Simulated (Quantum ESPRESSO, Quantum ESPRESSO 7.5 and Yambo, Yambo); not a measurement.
# SiSnHF (chair-type functionalised monolayer): G0W0 with Yambo, start to end

Wanted: ground state, empty states, screening and self-energy for SiSnHF (chair-type functionalised monolayer).

Main program and level: Quantum ESPRESSO 7.5 and Yambo 5.3.0; PBE and many-body steps on it, plane waves.

Report form: the programs' logs are mostly left out.

### 1. Set-up

The cell holds 4 atoms: 1 Si, 1 Sn, 1 H and 1 F. Its edges and angles: a = 4.397 Å, b = 4.397 Å, c = 17.000 Å, α = 90.0°, β = 90.0°, γ = 120.0°. Vacuum lies along c.

The structure was relaxed with PBE. The runs that relaxed it are not among those shown.

### 2. Ground state

This step: Quantum ESPRESSO 7.5; DFT, PBE, plane waves, norm-conserving pseudopotentials.

The ground-state density comes first.

File pw.in:

```
&control
  calculation = 'scf'
  prefix = 'x'
  outdir = 'o'
  pseudo_dir = 'pseudo'
/
&system
  ibrav = 0
  nat = 4
  ntyp = 4
  ecutwfc = 84.0
  nbnd = 23
  force_symmorphic = .true.
/
&electrons
  conv_thr = 1e-10
  electron_maxstep = 80
  mixing_beta = 0.5
/
ATOMIC_SPECIES
  Si 28.085 Si.upf
  Sn 118.71 Sn.upf
  H 1.008 H.upf
  F 18.998 F.upf
CELL_PARAMETERS angstrom
  4.3969445804 -0.0000000001 0.0000000000
  -2.1984722901 3.8078657057 0.0000000000
  0.0000000000 0.0000000000 17.0000000000
ATOMIC_POSITIONS crystal
  Si 0.3333333333 0.6666666667 0.5318247529
  Sn 0.6666666667 0.3333333333 0.4926098921
  H 0.3333333333 0.6666666667 0.6205010181
  F 0.6666666667 0.3333333333 0.3777231605
K_POINTS automatic
  9 9 1 0 0 0
```

Command:

```bash
OMP_NUM_THREADS=1 mpirun -n 4 pw.x -nk 4 -in pw.in > pw.out
```

Elapsed: 29 s, on 4 MPI ranks of Arm Neoverse V2, shared host; peak memory 0.94 GiB.

Numbers from this step:

```yaml
total_energy: -6831.1294 eV
gap: 0.8481 eV
k_of_the_valence_top: 0, 0, 0
k_of_the_conduction_bottom: 0, 0, 0
least_direct_gap: 0.8481 eV
```

The gap is direct, at Γ.

### 3. Bands along the symmetry lines

Levels along a band path, at the cheap level, show where the edges lie and whether the meshes to come will hold them.

pw.in: that of step 2 with these lines changed.

```diff
@@ -1,3 +1,3 @@
 &control
-  calculation = 'scf'
+  calculation = 'bands'
   prefix = 'x'
@@ -15,5 +15,6 @@
 &electrons
-  conv_thr = 1e-10
+  conv_thr = 1e-9
   electron_maxstep = 80
-  mixing_beta = 0.5
+  diago_full_acc = .true.
+  diago_thr_init = 5e-6
 /
@@ -33,3 +34,28 @@
   F 0.6666666667 0.3333333333 0.3777231605
-K_POINTS automatic
-  9 9 1 0 0 0
+K_POINTS crystal
+  25
+  0.00000000 0.00000000 0.00000000 1
+  0.06250000 0.00000000 0.00000000 1
+  0.12500000 0.00000000 0.00000000 1
+  0.18750000 0.00000000 0.00000000 1
+  0.25000000 0.00000000 0.00000000 1
+  0.31250000 0.00000000 0.00000000 1
+  0.37500000 0.00000000 0.00000000 1
+  0.43750000 0.00000000 0.00000000 1
+  0.50000000 0.00000000 0.00000000 1
+  0.47916667 0.04166667 0.00000000 1
+  0.45833333 0.08333333 0.00000000 1
+  0.43750000 0.12500000 0.00000000 1
+  0.41666666 0.16666666 0.00000000 1
+  0.39583333 0.20833333 0.00000000 1
+  0.37500000 0.25000000 0.00000000 1
+  0.35416666 0.29166666 0.00000000 1
+  0.33333333 0.33333333 0.00000000 1
+  0.29166666 0.29166666 0.00000000 1
+  0.25000000 0.25000000 0.00000000 1
+  0.20833333 0.20833333 0.00000000 1
+  0.16666666 0.16666666 0.00000000 1
+  0.12500000 0.12500000 0.00000000 1
+  0.08333333 0.08333333 0.00000000 1
+  0.04166667 0.04166667 0.00000000 1
+  0.00000000 0.00000000 0.00000000 1
```

It took 16 s on 4 MPI ranks; peak memory 0.7 GiB; 62 s of CPU time.

Numbers from this step:

* gap: 0.8481 eV
* k of the valence top: 0, 0, 0
* k of the conduction bottom: 0, 0, 0
* least direct gap: 0.8481 eV

The gap is 0.848 eV, as in the run before at this level.

Electronic bands along the path, in eV, zero at the top of the highest filled band:

```
  point  band 14  band 15  band 16  band 17  band 18  band 19  band 20  band 21
      Γ    -2.80    -2.80     0.00     0.00     0.85     3.24     3.75     3.75
halfway    -3.07    -2.87    -2.03    -0.66     2.11     3.39     4.71     5.29
      M    -3.25    -2.94    -2.32    -1.09     1.83     3.27     5.15     6.69
halfway    -3.29    -3.09    -2.29    -1.70     3.11     3.47     5.20     5.69
      K    -3.38    -3.28    -2.26    -2.05     3.49     4.99     5.14     5.38
halfway    -3.21    -2.91    -2.11    -1.12     3.06     3.41     4.11     5.08
      Γ    -2.80    -2.80     0.00     0.00     0.85     3.24     3.75     3.75
```

### 4. Empty states on the mesh, 6×6×1 mesh, 110 bands

The sums over transitions need many empty states on a uniform mesh; this step solves for them.

File pw.in:

```
&control
  calculation = 'nscf'
  prefix = 'x'
  outdir = 'o'
  pseudo_dir = 'pseudo'
/
&system
  ibrav = 0
  nat = 4
  ntyp = 4
  ecutwfc = 84.0
  nbnd = 110
  force_symmorphic = .true.
/
&electrons
  conv_thr = 1e-9
  electron_maxstep = 80
  diago_full_acc = .true.
  diago_thr_init = 5e-6
/
ATOMIC_SPECIES
  Si 28.085 Si.upf
  Sn 118.71 Sn.upf
  H 1.008 H.upf
  F 18.998 F.upf
CELL_PARAMETERS angstrom
  4.3969445804 -0.0000000001 0.0000000000
  -2.1984722901 3.8078657057 0.0000000000
  0.0000000000 0.0000000000 17.0000000000
ATOMIC_POSITIONS crystal
  Si 0.3333333333 0.6666666667 0.5318247529
  Sn 0.6666666667 0.3333333333 0.4926098921
  H 0.3333333333 0.6666666667 0.6205010181
  F 0.6666666667 0.3333333333 0.3777231605
K_POINTS automatic
  6 6 1 0 0 0
```

The job ended after 50 s (4 MPI ranks; peak memory 1.4 GiB; 3.3 min of CPU time).

This step gave:

| Quantity | Value |
| --- | --- |
| gap | 0.8481 eV |
| k of the valence top | 0, 0, 0 |
| k of the conduction bottom | 0, 0, 0 |
| least direct gap | 0.8481 eV |
| k points computed | 7 |
| lowest point of the top converged band, above the valence top | 29.91 eV |

On this mesh the gap is 0.848 eV.

### 5. Conversion and set-up

This step: Yambo 5.3.0; conversion and set-up on PBE, plane waves, norm-conserving pseudopotentials.

The states are converted to the many-body program's format and the q mesh is built.

Command:

```bash
(cd o/x.save; p2y > p2y.log; mv SAVE ../..); yambo > setup.log
```

### 6. Screening and self-energy, 6×6×1 mesh, 110 bands, screening to 74.8 eV

G0W0 replaces the xc potential by the self-energy, built once from these orbitals. Only a window of levels is corrected, while the sums run over the empty bands that the input names.

This step: G0W0 on PBE, plane waves, norm-conserving pseudopotentials.

File gw1.in:

```
HF_and_locXC
gw0
dyson
ppa
em1d
rim_cut
rim_w
RandQpts= 3000000
RandGvec= 100 RL
CUTGeo= "slab z"
RandGvecW= 9 RL
EXXRLvcs= 84 Ry
VXCRLvcs= 336 Ry
Chimod= "HARTREE"
% BndsRnXp
 1 | 110 |
%
NGsBlkXp= 5.5 Ry
% LongDrXp
 1 | 1 | 0 |
%
% GbndRnge
 1 | 110 |
%
DysSolver= "n"
ExtendOut
PPAPntXp= 27.21138 eV
% QPkrange
 1 | 1 | 16 | 19 |
%
```

Command:

```bash
OMP_NUM_THREADS=1 mpirun -n 4 yambo -F gw1.in -J gw1 -C gw1 > gw1.log
```

Numbers from this step:

```yaml
g0w0_gap_on_the_points_computed: 1.961 eV
starting_gap_on_the_mesh: 0.8481 eV
k_of_the_valence_top: 0, 0, 0
k_of_the_conduction_bottom: 0, 0, 0
least_direct_g0w0_gap_on_the_computed_points: 1.961 eV
z_at_the_valence_top: 0.7042
z_at_the_conduction_bottom: 0.7079
```

The gap on the mesh goes from 0.85 eV to 1.96 eV, a correction of +1.11 eV.

Limits: finite bands, cutoff and mesh; no spin-orbit coupling. v1 is the top filled band, c1 the lowest empty one. Levels before and after the correction, in eV, zero at the valence-band top of each column:

```
           conduction bottom  valence top
Kohn-Sham               0.85         0.00
     G0W0               1.96         0.00
```

```
             level  energy (eV)
Kohn-Sham  Γ v2-v1        0.000
Kohn-Sham     Γ c1        0.848
Kohn-Sham     Γ c2        3.243
     G0W0  Γ v2-v1        0.000
     G0W0     Γ c1        1.961
     G0W0     Γ c2        4.616
```

### 7. Where the time went

Times are wall times on the hardware named with each run, good to a factor of about two.

```
                          step     time  memory (GiB)
                  ground state     29 s          0.94
bands along the symmetry lines     16 s           0.7
      empty states on the mesh     50 s           1.4
```

### 8. Results

* PBE gap: 0.85 eV, direct
* G0W0 gap on the mesh: 1.96 eV
* GW settings: 6×6×1 mesh, 110 bands, screening to 74.8 eV, Godby-Needs plasmon pole
* known limits: not at the basis limit; no spin-orbit coupling

In words: G0W0 moves the gap on the mesh from 0.85 eV to 1.96 eV (+1.11 eV), with Z of 0.70 and 0.71 at the edges. Only 1 of the mesh's irreducible points was corrected, so a valley elsewhere could overtake. The dearest step here is «screening and self-energy». Bands and cutoff are finite, so the gap is not at the basis limit. The miss can reach some tenths of an eV and take either sign; the mesh is an error of its own. In the G0W0 run levels were corrected at 1 k point alone, so a gap called «on the mesh» is the least over those, and an edge elsewhere would be missed. The many-body steps are scalar-relativistic: spin-orbit coupling is not in them.

[Paths, hosts, dates, memory and timing lines, banners, echoed tables and standing remarks are left out of the program output.]

[Logs are printed without paths, hosts, clocks, repeated set-up lines and the standing remarks that a program may print on its own settings, such as how far it seeks lower states.]

[Runs of the session that timed out or met a known fault of the program may be left out.]

[Hosts, paths, dates, database ids (printed as entryN), source tags and the programs' standing remarks are cut or masked in the printed files.]
